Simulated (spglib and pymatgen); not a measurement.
## Sr2GaCuSO3 in P4/nmm

Space group P4/nmm, origin choice 1 (No. 129); a = b = 3.9032 Å, c = 15.8384 Å, α = β = γ = 90.00°

```tsv
atom	site	symmetry	x	y	z
Sr	2c	4mm	0.0000	0.5000	0.1832
Sr	2c	4mm	0.0000	0.5000	0.4132
Ga	2c	4mm	0.5000	0.0000	0.3112
Cu	2a	-4m2	0.0000	0.0000	0.0000
S	2c	4mm	0.5000	0.0000	0.0897
O	2c	4mm	0.5000	0.0000	0.4311
O	4f	2mm.	0.0000	0.0000	0.2872
```

Q: Generate every atomic position in the conventional cell.

A: 16 atoms, in fractional coordinates:

```json
[
 {"atom": "Sr", "x": "0.0000", "y": "0.5000", "z": "0.1832"},
 {"atom": "Sr", "x": "0.5000", "y": "0.0000", "z": "0.8168"},
 {"atom": "Sr", "x": "0.0000", "y": "0.5000", "z": "0.4132"},
 {"atom": "Sr", "x": "0.5000", "y": "0.0000", "z": "0.5868"},
 {"atom": "Ga", "x": "0.0000", "y": "0.5000", "z": "0.6888"},
 {"atom": "Ga", "x": "0.5000", "y": "0.0000", "z": "0.3112"},
 {"atom": "Cu", "x": "0.0000", "y": "0.0000", "z": "0.0000"},
 {"atom": "Cu", "x": "0.5000", "y": "0.5000", "z": "0.0000"},
 {"atom": "S", "x": "0.0000", "y": "0.5000", "z": "0.9103"},
 {"atom": "S", "x": "0.5000", "y": "0.0000", "z": "0.0897"},
 {"atom": "O", "x": "0.0000", "y": "0.5000", "z": "0.5689"},
 {"atom": "O", "x": "0.5000", "y": "0.0000", "z": "0.4311"},
 {"atom": "O", "x": "0.0000", "y": "0.0000", "z": "0.2872"},
 {"atom": "O", "x": "0.0000", "y": "0.0000", "z": "0.7128"},
 {"atom": "O", "x": "0.5000", "y": "0.5000", "z": "0.2872"},
 {"atom": "O", "x": "0.5000", "y": "0.5000", "z": "0.7128"}
]
```

Coordinates from mp-9425 of the Materials Project (computed, not measured). (spglib and pymatgen; tolerance 0.01 Å.)
